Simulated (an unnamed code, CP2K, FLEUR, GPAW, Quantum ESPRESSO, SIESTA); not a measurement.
**Code comparison for HfNi (P1, 4 atoms in the cell)**

Self-consistent single point, at a second geometry (lattice scaled by 0.98). First geometry:

```
CELL_PARAMETERS angstrom
      1.60093    -4.91694     0.00000
      1.60093     4.91694     0.00000
      0.00000     0.00000     4.03489
ATOMIC_POSITIONS crystal
  Hf 0.85959 0.13978 0.74521
  Hf 0.14608 0.86198 0.24918
  Ni 0.57669 0.40886 0.75596
  Ni 0.41764 0.58938 0.24965
```

Shared settings, as the unnamed code writes them: kpoints.mp_grid.grid = 6 6 5; scf.occupations.method = fermi_dirac; scf.occupations.width = 0.1 eV. Potentials and cutoffs stand in the table.

| code | model | ΔF from the first geometry (meV/atom) | pressure (GPa) | largest force (eV/Å) | cutoff |
|---|---|---|---|---|---|
| CP2K | PBEsol, GPW, DZVP-MOLOPT-SR-GTH basis, GTH-PBE potentials (GTH_POTENTIALS) | 17.1 | 8.71 | 0.345 | grid 600 Ry |
| SIESTA | GGA PBEsol, numerical atomic orbitals DZP, PseudoDojo PBEsol standard norm-conserving potentials (rewritten from UPF to PSML) | -6.6 | 4.56 | 0.316 | grid 400 Ry |
| FLEUR | PBEsol, all-electron FLAPW (FLEUR), scalar-relativistic valence | 18.5 | – | 0.390 | Kmax 3.4 1/bohr |
| GPAW | PBEsol, GPAW PAW datasets PBEsol (made by gpaw-setup) | 25.7 | 10.39 | 0.370 | 850 eV |
| unnamed code | PBEsol, PAW files made with PBE | 20.0 | 9.12 | 0.354 | default |
| Quantum ESPRESSO | PBEsol, GBRV 1.5 ultrasoft (PBESOL) pseudopotentials | 19.1 | 8.95 | 0.348 | 50 Ry |

Size of the force on each atom (eV/Å): Sizes of forces hide their directions.

```json
[
 {"code": "CP2K", "Hf1": "0.186", "Hf2": "0.258", "Ni3": "0.345", "Ni4": "0.245"},
 {"code": "SIESTA", "Hf1": "0.210", "Hf2": "0.194", "Ni3": "0.316", "Ni4": "0.147"},
 {"code": "FLEUR", "Hf1": "0.213", "Hf2": "0.272", "Ni3": "0.390", "Ni4": "0.336"},
 {"code": "GPAW", "Hf1": "0.223", "Hf2": "0.244", "Ni3": "0.370", "Ni4": "0.263"},
 {"code": "unnamed code", "Hf1": "0.202", "Hf2": "0.241", "Ni3": "0.354", "Ni4": "0.275"},
 {"code": "Quantum ESPRESSO", "Hf1": "0.193", "Hf2": "0.247", "Ni3": "0.348", "Ni4": "0.257"}
]
```

A dash marks a value that a program does not give, or that is left out as unsure.

On the unnamed code's run: spin-orbit coupling is off. Spin polarisation is off.

The spread over the programs that give each value: ΔF from the first geometry within 32.3 meV/atom; pressure within 5.83 GPa; largest force within 0.074 eV/Å.

CP2K and SIESTA use small atom-centred bases, whose incompleteness enters pressures, forces and empty levels differently from a plane-wave cutoff. FLEUR treats all electrons, but the usual bases taken here (sphere radii, linearisation, local orbitals, empty states) were not tested for convergence, so the values are no reference for the others. The unnamed code's pressure is given at a fixed set of plane waves, as the other plane-wave codes print theirs; with its correction for the finite basis it is 9.20 GPa. In the pressure, SIESTA (by 4.57) and GPAW (by 1.27) lie more than 1 GPa from the median of the plane-wave programs. In the force vectors, SIESTA (by 0.116) lies more than 0.08 eV/Å from the median of the plane-wave programs.

The shared mesh is coarse (it stands for a supercell whose shortest vector is 19 Å), so the values are not converged in it.

The starting cell comes from a database of computed structures (which also holds hypothetical and non-ambient phases and stackings), without a prior relaxation at this level. Its atoms were displaced at random from the sites of space group no. 63. For this run, on top of that: lattice scaled by 0.98.

Left out of this page: Elk (not drawn, or without a comparable value).

Keys are those of the unnamed code.
